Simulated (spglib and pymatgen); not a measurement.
**Sr₃(GaIr)₄: one structure**

```
CELL_PARAMETERS angstrom
     -3.87973     3.87973     3.87973
      3.87973    -3.87973     3.87973
      3.87973     3.87973    -3.87973
ATOMIC_POSITIONS crystal
  Sr 0.00000 0.50000 0.50000
  Sr 0.50000 0.00000 0.50000
  Sr 0.50000 0.50000 0.00000
  Ga 0.38266 0.38266 0.38266
  Ga 0.61734 0.00000 0.00000
  Ga 0.00000 0.00000 0.61734
  Ga 0.00000 0.61734 0.00000
  Ir 0.74374 0.74374 0.74374
  Ir 0.25626 0.00000 0.00000
  Ir 0.00000 0.00000 0.25626
  Ir 0.00000 0.25626 0.00000
```

Q: Compute the reciprocal basis b1, b2, b3 (a_i·b_j = 2π δ_ij).

A: rows in 1/Å:
```
0.0000  0.8097  0.8097
0.8097  0.0000  0.8097
0.8097  0.8097  0.0000
```

Zone volume 1.062 Å⁻³.

Q: Reduce the Γ-centred 8×8×8 Monkhorst–Pack mesh by symmetry and time reversal: how many points are left?

A: 29 of 512.

Coordinates from mp-1095369 of the Materials Project (computed, not measured). Analysis: spglib and pymatgen, 0.01 Å.
